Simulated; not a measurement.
## Habitual settings against a tight run: BaNi2P4 (P1, 7 atoms in the cell)

Self-consistent single point.

```yaml
crystal:
  lattice:
    - [-2.91785, 3.19687, 3.30496]
    - [2.91785, -3.19687, 3.30496]
    - [2.91785, 3.19687, -3.30496]
  atoms:
    - { symbol: Ba, position: [0.01572, 0.00144, 0.99039] }
    - { symbol: Ni, position: [0.49269, 0.20889, 0.73428] }
    - { symbol: Ni, position: [0.48573, 0.77368, 0.26275] }
    - { symbol: P, position: [0.74235, 0.50328, 0.25065] }
    - { symbol: P, position: [0.26377, 0.50906, 0.74305] }
    - { symbol: P, position: [0.24518, 0.75002, 0.50570] }
    - { symbol: P, position: [0.75457, 0.25363, 0.51318] }
```

Level of theory: LDA (PW92), default PAW files made with PBE (plane waves).

Base settings: basis.ecutwfc = 30.9 Ry; kpoints.mp_grid.grid = 6 6 6; hamiltonian.xc = lda; hamiltonian.pseudopotentials = {kind: paw} (the program's default PAW files); scf.occupations.method = methfessel_paxton; scf.occupations.width = 0.0073 Ry.

Tight run (finer mesh or higher cutoff; not a proven limit): basis.ecutwfc: 30.9 Ry → 43.4 Ry; kpoints.mp_grid.grid: 6 6 6 → 9 9 9; scf.convergence.dr2_threshold: default (1e-07 eV) → 1e-09 eV. It gave Fermi level (on the code's own zero) 10.99 eV; pressure -3.87 GPa; largest force (vector length) 1.742 eV/Å.

Quick runs, as changes from the base:
- A: the base itself
- B: basis.ecutwfc: 30.9 Ry → 15.4 Ry; kpoints.mp_grid.grid: 6 6 6 → 2 2 2; kpoints.mp_grid.shift: default → 0.5 0.5 0.5
- C: basis.ecutwfc: 30.9 Ry → 18.4 Ry; kpoints.mp_grid.grid: 6 6 6 → 1 1 1; scf.occupations.method: methfessel_paxton → gaussian; scf.occupations.width: 0.0073 Ry → 0.02 Ry; kpoints.mp_grid.shift: default → 0.5 0.5 0.5
- D: kpoints.mp_grid.grid: 6 6 6 → 4 4 4
- E: basis.ecutwfc: 30.9 Ry → 15.4 Ry; kpoints.mp_grid.grid: 6 6 6 → 4 4 4; hamiltonian.xc: lda → pbesol; scf.occupations.method: methfessel_paxton → cold; scf.occupations.width: 0.0073 Ry → 0.01 Ry [PBEsol]
- F: basis.ecutwfc: 30.9 Ry → 18.4 Ry; hamiltonian.xc: lda → pbesol [PBEsol]

Energies are extrapolated to zero smearing width, which holds to low order in the width alone.

Dashes: time of B, C, D, E, under 30 s; energy of E, F, another energy zero.

† marks runs with another functional, U, potentials or spin treatment: their distance from the tight run is not a convergence error alone.

The count of work is k-points × plane waves × bands × iterations; it is no time. Core times come from one kind of shared machine and are given to one figure; runs under 30 s give none.

Pressures in the table are the program's without its Pulay estimate, at a fixed set of plane waves; the tight run's value above holds the estimate.

The starting cell comes from a database of computed structures (which also holds hypothetical and non-ambient phases and stackings), without a prior relaxation at this level. Its atoms were displaced at random from the sites of space group no. 71. Spin polarisation is off, so a magnetic state, if there is one, cannot be reached. In the base run, with a pressure of about -4 GPa the cell is away from its equilibrium volume at this level. In the base run, forces exceed 1 eV/Å.

| run | energy less tight (meV/atom) | pressure less tight (GPa) | largest miss in a force vector (eV/Å) | count of work / tight | core time / tight (rough) |
|---|---|---|---|---|---|
| A | -0.5 | -0.02 | 0.054 | 0.13 | 0.2 |
| B | 3321.4 | -143.73 | 0.682 | 0.0019 | – |
| C | 1634.3 | -42.00 | 1.672 | 0.00061 | – |
| D | -3.7 | -0.18 | 0.066 | 0.043 | – |
| E† | – | -142.52 | 0.949 | 0.017 | – |
| F† | – | -40.87 | 0.401 | 0.068 | 0.1 |

Among the runs at the tight run's level, the energy misses run from 0.5 to 3321.4 meV/atom.

Keys are those of the program.
